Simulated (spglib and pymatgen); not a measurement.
```
CELL_PARAMETERS angstrom
      5.93588     0.00000     0.00000
      0.00000     6.68543     0.00000
      0.00000     0.00000     8.50239
ATOMIC_POSITIONS crystal
  Mn 0.50000 0.00000 0.50000
  Mn 0.00000 0.00000 0.00000
  Mn 0.00000 0.50000 0.00000
  Mn 0.50000 0.50000 0.50000
  Mn 0.69441 0.25000 0.24887
  Mn 0.30559 0.75000 0.75113
  Mn 0.80559 0.75000 0.74887
  Mn 0.19441 0.25000 0.25113
  Cl 0.83586 0.75000 0.47131
  Cl 0.16414 0.25000 0.52869
  Cl 0.66414 0.25000 0.97131
  Cl 0.33586 0.75000 0.02869
  O  0.68038 0.25000 0.47695
  O  0.31962 0.75000 0.52305
  O  0.81962 0.75000 0.97695
  O  0.18038 0.25000 0.02305
  O  0.94823 0.05991 0.22567
  O  0.05177 0.94009 0.77433
  O  0.55177 0.94009 0.72567
  O  0.44823 0.05991 0.27433
  O  0.44823 0.44009 0.27433
  O  0.55177 0.55991 0.72567
  O  0.05177 0.55991 0.77433
  O  0.94823 0.44009 0.22567
```

Compute the reciprocal basis b1, b2, b3 (a_i·b_j = 2π δ_ij).

rows in 1/Å:
```
1.0585  0.0000  0.0000
0.0000  0.9398  0.0000
0.0000  0.0000  0.7390
```

Zone volume 0.7352 Å⁻³.

How many irreducible k-points remain of a Γ-centred 4×4×4 mesh, with time reversal?

27 of 64.

Coordinates from mp-1190593 of the Materials Project (computed, not measured). Analysis: spglib and pymatgen, 0.01 Å.
